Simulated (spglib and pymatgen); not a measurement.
Input:

```
CELL_PARAMETERS angstrom
      7.34638     4.24143     6.04800
     -7.34638     4.24143     6.04800
      0.00000    -8.48287     6.04800
ATOMIC_POSITIONS crystal
  Al 0.88790 0.84700 0.57790
  Al 0.57790 0.88790 0.84700
  Al 0.84700 0.57790 0.88790
  Al 0.42210 0.15300 0.11210
  Al 0.15300 0.11210 0.42210
  Al 0.11210 0.42210 0.15300
  Al 0.16470 0.74370 0.34450
  Al 0.34450 0.16470 0.74370
  Al 0.74370 0.34450 0.16470
  Al 0.65550 0.25630 0.83530
  Al 0.25630 0.83530 0.65550
  Al 0.83530 0.65550 0.25630
  Al 0.57173 0.57173 0.57173
  Al 0.42827 0.42827 0.42827
  Te 0.92400 0.42470 0.32720
  Te 0.32720 0.92400 0.42470
  Te 0.42470 0.32720 0.92400
  Te 0.67280 0.57530 0.07600
  Te 0.57530 0.07600 0.67280
  Te 0.07600 0.67280 0.57530
  Te 0.69120 0.75890 0.43970
  Te 0.43970 0.69120 0.75890
  Te 0.75890 0.43970 0.69120
  Te 0.56030 0.24110 0.30880
  Te 0.24110 0.30880 0.56030
  Te 0.30880 0.56030 0.24110
  Te 0.08080 0.50000 0.91920
  Te 0.91920 0.08080 0.50000
  Te 0.50000 0.91920 0.08080
  Te 0.17940 0.00000 0.82060
  Te 0.82060 0.17940 0.00000
  Te 0.00000 0.82060 0.17940
  Te 0.82843 0.82843 0.82843
  Te 0.17157 0.17157 0.17157
```

Task: Determine the space group and list the independent atoms.

Result: Trigonal, point group 32, Pearson symbol hR34; the primitive cell holds 34 atoms. Sites, in one of the equivalent choices of origin:

Space group R32, hexagonal axes (No. 155); a = 14.693 Å, b = 14.693 Å, c = 18.144 Å, α = 90.00°, β = 90.00°, γ = 120.00°

```tsv
atom	site	symmetry	x	y	z
Al	18f	1	0.1930	0.1170	0.2291
Al	18f	1	0.2602	0.3406	0.0843
Al	6c	3.	0.0000	0.0000	0.4283
Te	18f	1	0.5648	0.0320	0.1080
Te	18f	1	0.1902	0.0613	0.3701
Te	9e	.2	0.5808	0.5808	0.5000
Te	9d	.2	0.1794	0.1794	0.0000
Te	6c	3.	0.0000	0.0000	0.1716
```

Structure: Materials Project mp-14506, relaxed with DFT. Worked out with spglib and pymatgen to 0.01 Å.
